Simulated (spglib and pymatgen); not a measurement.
Space group C2/m (No. 12); a = 10.493 Å, b = 4.510 Å, c = 7.187 Å, α = 90.00°, β = 132.12°, γ = 90.00°

| atom | site | symmetry | x | y | z |
|---|---|---|---|---|---|
| Y | 4i | m | 0.0350 | 0.5000 | 0.2908 |
| Ga | 4i | m | 0.1580 | 0.0000 | 0.1162 |
| Ag | 4i | m | 0.1733 | 0.0000 | 0.7218 |

Question: Decompose the zone-centre vibrations into irreducible representations and say which are IR or Raman active.

Answer: Point group 2/m, 6 atoms in the primitive cell, 18 modes. Γ = 6Ag + 3Bg + 3Au + 6Bu. Acoustic: Au + 2Bu. IR active: 2Au + 4Bu. Raman active: 6Ag + 3Bg. Silent: none. (Labels as in phonopy's character tables, standard setting.)

The structure is the DFT-relaxed one (GGA, GGA+U or r2SCAN) of Materials Project entry mp-1215988. Worked out with spglib and pymatgen to 0.01 Å.
